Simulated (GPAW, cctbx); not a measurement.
# Reading charge transfer from structure factors

Zr3ScN4, Pm-3m (no. 221), a = 4.5634 Å, b = 4.5634 Å, c = 4.5634 Å, α = 90.00°, β = 90.00°, γ = 90.00°.

| atom | mult. | x | y | z |
| --- | --- | --- | --- | --- |
| Zr1 | 3 | 0 | 0 | 1/2 |
| Sc1 | 1 | 1/2 | 1/2 | 1/2 |
| N1 | 3 | 1/2 | 0 | 1/2 |
| N2 | 1 | 0 | 0 | 0 |

The cell is our own: ordered rocksalt alloy in the eight-atom cube, 3 of 4 Sc sites given to Zr.

Absolute values of the static structure factors of the conventional cell from DFT (PBE, GPAW) against free spherical atoms, in electrons:

| hkl | d (Å) | free atoms | crystal |
| --- | --- | --- | --- |
| 010 | 4.563 | 17.84 | 17.81 |
| 011 | 3.227 | 17.03 | 17.00 |
| 111 | 2.635 | 92.05 | 90.63 |
| 020 | 2.282 | 122.99 | 123.85 |
| 021 | 2.041 | 15.51 | 15.48 |
| 121 | 1.863 | 15.15 | 15.14 |
| 022 | 1.613 | 104.84 | 104.90 |
| 122 | 1.521 | 14.29 | 14.32 |
| 030 | 1.521 | 14.29 | 14.40 |
| 031 | 1.443 | 14.05 | 14.09 |

**Question.** Which way does charge move, and which reflections show it best?

Project each element's phase sum on the total phase. |F| rises if density moves to atoms that scatter in phase and falls if it moves to atoms that scatter against it; the rule is for low angles, since changes of shape take over beyond. Where all elements are in phase the terms compete, and the compactness of the donor's and the acceptor's density matters too.

| hkl | Zr in phase | Sc in phase | N in phase | change (e) | (%) |
| --- | --- | --- | --- | --- | --- |
| 010 | +1.0 | -1.0 | 0.0 | -0.03 | -0.2 |
| 011 | +1.0 | -1.0 | 0.0 | -0.03 | -0.2 |
| 111 | +3.0 | +1.0 | -4.0 | -1.42 | -1.5 |
| 020 | +3.0 | +1.0 | +4.0 | +0.85 | +0.7 |
| 021 | +1.0 | -1.0 | 0.0 | -0.03 | -0.2 |
| 121 | +1.0 | -1.0 | 0.0 | 0.00 | 0.0 |
| 022 | +3.0 | +1.0 | +4.0 | +0.06 | +0.1 |
| 122 | +1.0 | -1.0 | 0.0 | +0.04 | +0.2 |

Low-angle reflections that set elements apart and change by more than 0.05 e: 111 (010, 011, 021 and 121 hardly move and tell little). The sign fits a gain of density on N and a loss on Zr and Sc. The best witness is 111, -1.5 %, where N enters with -4.0. The real-space density agrees: Voronoi charges Zr +0.45, Sc +0.37, N -0.43 e. The shortest bond, Zr–N, has Δρ = +0.02 e/Å³ at its midpoint, low for a shared bond; with the charge transfer this is a polar contact.

Run times and hardware (Zr3ScN4), on shared hosts:

| program | run | level | atoms | k-mesh | cutoff | hardware | wall time |
| --- | --- | --- | --- | --- | --- | --- | --- |
| GPAW | relaxation | PBE | 8 | 5×5×5 | 900 eV | 4 MPI ranks of Arm Neoverse N1 | 2.3 min |
| GPAW | SCF and density | PBE | 8 | 7×7×7 | 600 eV | 4 MPI ranks of Arm Neoverse N1 | 99 s |
| cctbx | structure factors | – | – | – | – | 1 thread of Arm Neoverse N1 | 0.6 s |

Each time is that of one step. Some steps read the files of earlier runs, which need not all be listed here.
